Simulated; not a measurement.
What each level gives and costs: NaLaS₂ (P1, 4 atoms in the cell)

```
CELL_PARAMETERS angstrom
      4.20197     0.00000     0.00000
      0.00000     4.20197     0.00000
      0.00000     0.00000     5.65561
ATOMIC_POSITIONS crystal
  Na 0.00108 0.00330 0.99888
  La 0.49891 0.49567 0.50157
  S  0.99850 0.99796 0.49917
  S  0.50150 0.50308 0.00037
```

Program: an electronic-structure code, default PAW files made with PBE; each row names its functional.

Base settings: basis.ecutwfc = 420 eV; kpoints.mp_grid.grid = 4 4 3; hamiltonian.xc = hse06; hamiltonian.pseudopotentials = {kind: paw} (the program's default PAW files); scf.occupations.method = fixed.

Differences are taken from HSE06, a reference of convenience: it is no measurement, and no ranking of the functionals follows.

Core times come from one kind of shared machine and are given to one figure; runs under 30 s give none.

The starting cell comes from a database of computed structures (which also holds hypothetical and non-ambient phases and stackings), without a prior relaxation at this level. Its atoms were displaced at random from the sites of space group no. 123. The program's pressure includes its estimate of the finite-basis (Pulay) stress.

```
level   gap on the mesh less reference (eV)  pressure less reference (GPa)  core time / reference (rough)
------  -----------------------------------  -----------------------------  -----------------------------
PBEsol                               -0.802                          -1.44                              –
PBE0                                  0.709                          -0.02                            0.7
HSE06                                 0.000                           0.00                              1
```

Keys are those of the program.
